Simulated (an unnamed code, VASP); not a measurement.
**TiTeS (1T-TiSTe monolayer): VASP beside the unnamed code**

Aim: how closely do two programs agree when they are given the same cell, functional and k mesh? Of the first pair: The structure shown is the start of the unnamed-code relaxation below; VASP solves that cell, so the two are compared at the walk's first step.

Main program and level: unnamed code; plane waves, with VASP 6.6.1 beside it; PBE.

## (1) Set-up

The cell holds 3 atoms: 1 Te, 1 Ti and 1 S. Cell: a = 3.580 Å, b = 3.580 Å, c = 30.543 Å, α = 90.0°, β = 90.0°, γ = 120.0°. Vacuum lies along c. The height across the vacuum is the one that the program set for its solve, not the one typed.

## (2) the unnamed code: relaxation, PBE

The unnamed code runs on its default PAW (the set named soft_2) files.

The two programs are compared at the cell with which this relaxation starts, whose forces are those of its first step.

The input, input.yaml:

```yaml
crystal:
  lattice:
    - [3.58, 0.0, 0.0]
    - [-1.79, 3.1003709455, 0.0]
    - [0.0, 0.0, 17.3717493305]
  atoms:
    - { symbol: Te, position: [0.6666666667, 0.3333333333, 0.4029530859] }
    - { symbol: Ti, position: [0.0, 0.0, 0.5150708897] }
    - { symbol: S, position: [0.3333333333, 0.6666666667, 0.5970469141] }
  periodic: [true, true, false]
kpoints:
  mp_grid: { grid: [9, 9, 1] }
hamiltonian:
  xc: pbe
scf:
  occupations: { method: fermi_dirac, width: 0.05 }
relax:
  f_tol: 0.01
  max_steps: 90
  cell: {}
```

Run with:

```console
> dft run input.yaml --threads 4 --pin off --max-ram 8192MiB --backend cpu --events-out ev --progress --plain --runs-dir out
```

Numbers of over 12 decimals in the logs are rounded to 6 here.

The program printed:

```text
Warning: crystal.periodic: the lattice vector that does not repeat stood 0.000° off the slab's normal, 17.372 Å along it as the deck builds it. The run solves the slab on a vector along the normal, 30.543 Å long, with every atom where it was (on the deck's vector they left 14.00 Å outside them, and the widest stretch free of ions among them is 1.95 Å). A fractional position that the run reports is one of the run's ce [...]
crystal.periodic: the lattice vector that does not repeat stood 0.000° off the slab's normal, 17.372 Å along it as the deck builds it. The run solves the slab on a vector along the normal, 30.543 Å long, with every atom where it was (on the deck's vector they left 14.00 Å outside them, and the widest stretch free of ions among them is 1.95 Å). A fractional position that the run reports is one of the run's cell, which [...]
Engine: dft, x86_64-unknown-linux-gnu
Pseudopotentials: kind: paw
Pseudopotential: Te, paw, valence charge 16, recommended cutoff 420 eV (normal), Te.paw
Pseudopotential: Ti, paw, valence charge 12, recommended cutoff 420 eV (normal), Ti.paw
Pseudopotential: S, paw, valence charge 6, recommended cutoff 420 eV (normal), S.paw
Functional definition: PBE
  parameter kappa = 0.804
  parameter beta = 0.066725
  exchange = pbe_x(kappa = kappa, mu = beta*pi^2/3)
  correlation = pbe_c(beta = beta)
Crystal: 3 atoms, lattice volume = 339.012 Å³
Basis set: ecut = 420 eV, 6505 PW (Γ), exchange–correlation on 48×48×432 points (8 copies of the dense FFT grid, shifted against one another)
Bands: 21, of which v1, the nominal top of the filled ones, is band 17 counted from 1 (16 counted from 0)
Symmetry: 6 space group operations
Space group: P3m1 (ITA 156), of the structure as read, at distance tolerance 7.0e-5 Å
k-points: 12 of 81 (time reversal used)
Non-local potential: Te, projectors of the file, l = 0: 2, l = 1: 2, l = 2: 2, l = 3: 2
Non-local potential: Ti, projectors of the file, l = 0: 3, l = 1: 2, l = 2: 3, l = 3: 1
Non-local potential: S, projectors of the file, l = 0: 2, l = 1: 2, l = 2: 2
PAW form: soft (Blöchl's): semilocal exchange-correlation on the pseudo side does not see the compensation charge
PAW one-centre angular grid: Te, 590 points (default); XC on 64 Gauss nodes
PAW one-centre angular grid: Ti, 590 points (default); XC on 64 Gauss nodes
PAW one-centre angular grid: S, 110 points (default); XC on 64 Gauss nodes
Initial density: superposition of atomic densities (neutral atoms: chi_scale 0, normalization atom), corrected by the library's trained network
Initial wavefunctions: pseudopotential atomic-orbital guess
Functional: x = pbe(κ = 0.804, μ = 0.219515), c = pbe(β = 0.066725)
SCF iter   1: F=—  HF=-10384.637697 eV  |F-HF|=—  |Δ(HF+E_count)|=         —  Δρ=2.88e-3  dr2=4.83e-1  ethr=1.77e-3  ⟨swp⟩=13.2  Hψ=1875  notcnv=0
[...]
SCF iter   5: F=—  HF=-10384.771475 eV  |F-HF|=—  |Δ(HF+E_count)|=   6.36e-5  Δρ=8.38e-5  dr2=1.91e-4  ethr=1.39e-6  ⟨swp⟩=2.4  Hψ=376  notcnv=0
SCF iter   6: F=—  HF=-10384.771524 eV  |F-HF|=—  |Δ(HF+E_count)|=   4.96e-5  Δρ=2.73e-5  dr2=1.20e-5  ethr=5.61e-7  ⟨swp⟩=2.8  Hψ=373  notcnv=0
SCF iter   7: F=—  HF=-10384.771524 eV  |F-HF|=—  |Δ(HF+E_count)|=   4.51e-8  Δρ=1.18e-5  dr2=1.04e-6  ethr=3.53e-8  ⟨swp⟩=3.2  Hψ=425  notcnv=0
SCF iter   8: F=-10384.771524 eV  HF=-10384.771524 eV  |F-HF|=1.39e-7  |Δ(HF+E_count)|=   2.71e-8  Δρ=4.50e-6  dr2=1.87e-7  ethr=8.82e-10  ⟨swp⟩=7.2  Hψ=1168  notcnv=0
SCF 3 converged in 8 iterations: F = -10384.771524 eV  dr2 = 1.87e-7
relax step   3: F+E_penalty+E_count = -10384.77152417 eV  Δ(F+E_penalty+E_count) = -2.720e-2 eV  max|allowed force component| = 6.747e-2 eV/Å  Δτ_max = 0.0599 Å  P = +0.102 N/m  Ω = 340.466 Å³  energy of the carried Pulay correction = -2.977e-5 eV  fix = [c, alpha, beta]  reactions: c +0.000 N/m  (8 SCF iters, dr2 threshold 3.00e-7 eV, accepted)
[...]
relax step   4: F+E_penalty+E_count = -10384.77201964 eV  Δ(F+E_penalty+E_count) = -4.955e-4 eV  max|allowed force component| = 1.656e-2 eV/Å  Δτ_max = 0.0066 Å  P = +0.077 N/m  Ω = 341.417 Å³  energy of the carried Pulay correction = -4.916e-5 eV  fix = [c, alpha, beta]  reactions: c +0.000 N/m  (5 SCF iters, dr2 threshold 2.84e-7 eV, accepted)
[...]
relax step   5: F+E_penalty+E_count = -10384.77209645 eV  Δ(F+E_penalty+E_count) = -7.680e-5 eV  max|allowed force component| = 2.070e-3 eV/Å  Δτ_max = 0.0033 Å  P = +0.009 N/m  Ω = 342.239 Å³  energy of the carried Pulay correction = -6.590e-5 eV  fix = [c, alpha, beta]  reactions: c +0.000 N/m  (6 SCF iters, dr2 threshold 1.71e-8 eV, accepted)
[...]
relax step   6: F+E_penalty+E_count = -10384.77216341 eV  Δ(F+E_penalty+E_count) = -6.697e-5 eV  max|allowed force component| = 2.045e-3 eV/Å  Δτ_max = 0.0000 Å  P = +0.009 N/m  Ω = 342.239 Å³  fix = [c, alpha, beta]  reactions: c +0.000 N/m  stress off target by 9.35e-3 N/m on what of the cell is left free  SCF on the basis re-selected at this cell (its energy is not comparable with the rows above)  (7 SCF iters)
basis re-selected at this cell: Δ(F+E_penalty+E_count) = -6.697e-5 eV, ΔP = +0.000 N/m vs the last step (what re-selecting the basis moved, of the pressure what is left beyond the Pulay correction that the steps carried, after the strain that the cell walked since its last selection, with what the two solves' SCF thresholds leave and, on support functions, any second-order correction that the steps lacked; it is no measure of the basis error at this ecutwfc). The dense FFT grid was sized anew with the basis: this SCF ran on 25×25×216 points, the steps before it on 24×24×216, so part of this shift can come from that change (see relax.cell in the input reference). [rest of the remark cut]
SCF converged after 7 iterations
Free energy (F): -10384.772163 eV
Harris-Foulkes:  -10384.772163 eV  (|F-HF|=1.54e-9)
Internal energy: -10384.762341 eV  (E = F + TS)
E sigma→0 (E₀):  -10384.767252 eV
Entropy (-TS):   -0.009822 eV (-3.274 meV/atom)
Fermi energy:    -4.893318 eV
--- Per-component energies (eV) ---
  E_band       = -935.060781
  E_kinetic    = 558.999950
  E_local      = -59314.689359  (includes V_loc(G=0)·N_el)
  E_nonlocal   = -274.483439
  E_hartree    = 29481.972889
  E_xc         = -319.206556
  E_vxc        = -313.908788  (∫ρ·V_xc dr)
  E_paw        = -6309.750242  (= ΣΔE_a)
  E_vpaw       = -554.924728  (= ΣTr[D̂ρ^β])
  E_aug_tail   = -0.000073  (compensation charges beyond the density's cutoff)
  E_ewald      = 25792.394489
  E_smearing   = -0.009822  (= −TS)
  E_closure    = 0.000000  (closes the sum)
  Σ components = -10384.772163   (vs F -10384.772163, Δ=0.00e0)
--- Forces (eV/Å), atoms counted from 1 ---
  atom   1  Te     0.00000000     0.00000000    -0.00107363
  atom   2  Ti     0.00000000    -0.00000000    -0.00097084
  atom   3  S      0.00000000    -0.00000000     0.00204507
  max |Σ_I F_I| component: 6.02e-7 eV/Å
--- 2D stress c σ (N/m, compression-positive) ---
        0.009353      -0.000000      -0.000000
        0.000000       0.009353       0.000000
       -0.000000       0.000000       0.000000
  P = ½ c Tr σ = 0.0094 N/m
--- Relaxed structure (5 steps of the walk, 5 accepted, 1 SCFs on fresh bases) ---
  F+E_penalty+E_count = -10384.77216341 eV   max|allowed force component| = 2.045e-3 eV/Å   (the final SCF, on the basis selected at the relaxed cell)
  cell:  # Å, volume = 342.2394 Å³
    - [3.596999, 0, 0]
    - [-1.798499, 3.115093, 0]
    - [0, 0, 30.543499]
  atoms:
    - { symbol: Te, position: [0.666667, 0.333333, 0.232616] }
    - { symbol: Ti, position: [0, 0, 0.294711] }
    - { symbol: S, position: [0.333333, 0.666667, 0.334377] }
```

Elapsed: 11 s, on 4 threads of Intel Xeon Platinum 8488C (Sapphire Rapids), shared host; peak memory 0.69 GiB.

## (3) VASP: single point, PBE, start cell, pair 1

The same cell, functional, mesh and smearing now go to VASP, with its own data sets.

Lines of VASP's logs that name or quote its potential files are left out.

The input, INCAR:

```
SYSTEM = TiTeS
PREC = Accurate
ENCUT = 400
EDIFF = 1E-06
NELM = 120
ISMEAR = -1
SIGMA = 0.05
LREAL = .FALSE.
ALGO = Normal
GGA = PE
NBANDS = 18
LASPH = .TRUE.
LORBIT = 11
LWAVE = .FALSE.
LCHARG = .FALSE.
ISIF = 2
LDIPOL = .TRUE.
IDIPOL = 3
DIPOL = 0.5 0.5 0.287
LVHAR = .TRUE.
GGA_COMPAT = .FALSE.
NELMDL = -8
```

The input, POSCAR:

```
TiTeS
1.0
    3.5800000000      0.0000000000      0.0000000000
   -1.7900000000      3.1003710000      0.0000000000
    0.0000000000      0.0000000000     30.5434990000
Te Ti S
1 1 1
Direct
    0.6666666667      0.3333333333      0.2291813390
    0.0000000000      0.0000000000      0.2929488203
    0.3333333333      0.6666666667      0.3395730463
```

The input, KPOINTS:

```
Automatic mesh
0
Gamma
9 9 1
0 0 0
```

Potentials, in the order of the species: Te, Ti_sv and S (PBE family, release 64).

Run with:

```console
> mpirun -np 1 vasp_std
```

The program printed:

```text
[banner, memory and clock lines left out]
running    1 mpi-ranks, on    1 nodes
 distrk:  each k-point on    1 cores,    1 groups
 distr:  one band on    1 cores,    1 groups

 POSCAR found type information on POSCAR TeTiS
 POSCAR found :  3 types and       3 ions
 LDA part: xc-table for (Slater+PW92), standard interpolation
 POSCAR, INCAR and KPOINTS ok, starting setup
 FFT: planning ... GRIDC
 FFT: planning ... GRID_SOFT
 FFT: planning ... GRID
 WAVECAR not read
 entering main loop
       N       E                     dE             d eps       ncg     rms          rms(c)
DAV:   1     0.148714715790E+03    0.14871E+03   -0.93837E+03   536   0.816E+02
DAV:   2     0.684557016003E+00   -0.14803E+03   -0.14447E+03   592   0.221E+02
DAV:   3    -0.201196761041E+02   -0.20804E+02   -0.20663E+02   788   0.751E+01
DAV:   4    -0.211178640111E+02   -0.99819E+00   -0.99454E+00   608   0.159E+01
DAV:   5    -0.211947764623E+02   -0.76912E-01   -0.76875E-01   688   0.371E+00
DAV:   6    -0.211958241744E+02   -0.10477E-02   -0.10477E-02   622   0.492E-01
DAV:   7    -0.211958454689E+02   -0.21294E-04   -0.21293E-04   704   0.707E-02
DAV:   8    -0.211958458297E+02   -0.36083E-06   -0.36107E-06   616   0.823E-03    0.128E+01
DAV:   9    -0.203982782370E+02    0.79757E+00   -0.43889E+01   564   0.431E+01    0.147E+01
DAV:  10    -0.185317119069E+02    0.18666E+01   -0.37282E+01   618   0.383E+01    0.655E+00
DAV:  11    -0.180292277712E+02    0.50248E+00   -0.22675E+00   486   0.104E+01    0.248E+00
DAV:  12    -0.180744836659E+02   -0.45256E-01   -0.10219E+00   630   0.659E+00    0.244E+00
DAV:  13    -0.180039535354E+02    0.70530E-01   -0.64875E-01   516   0.579E+00    0.910E-01
DAV:  14    -0.180006375290E+02    0.33160E-02   -0.44346E-02   488   0.165E+00    0.449E-01
[...]
DAV:  23    -0.179996846522E+02   -0.45218E-04   -0.68299E-06   518   0.176E-02    0.518E-03
DAV:  24    -0.179997012929E+02   -0.16641E-04   -0.41235E-07   392   0.419E-03    0.320E-03
DAV:  25    -0.179997258147E+02   -0.24522E-04   -0.21970E-06   438   0.888E-03    0.292E-03
DAV:  26    -0.179997299506E+02   -0.41360E-05   -0.13366E-07   350   0.237E-03    0.245E-03
DAV:  27    -0.179997366932E+02   -0.67425E-05   -0.31522E-07   390   0.317E-03    0.899E-04
DAV:  28    -0.179997389222E+02   -0.22291E-05   -0.11372E-07   330   0.203E-03    0.584E-04
DAV:  29    -0.179997407686E+02   -0.18464E-05   -0.39451E-08   300   0.873E-04    0.460E-04
DAV:  30    -0.179997416815E+02   -0.91288E-06   -0.19424E-08   284   0.707E-04
   1 F= -.17999742E+02 E0= -.17993615E+02  d E =-.122544E-01
```

(Continued in part 2 of 2.)

[Lines on the potential files, build, host, timing and source positions are cut from VASP's logs without a mark.]

[Logs are printed without paths, hosts, clocks, repeated set-up lines and the standing remarks that a program may print on its own settings, such as how far it seeks lower states.]

[Hosts, paths, dates, database ids (printed as entryN), source tags and the programs' standing remarks are cut or masked in the printed files.]

[VASP runs that did not converge can be left out without a line of their own.]
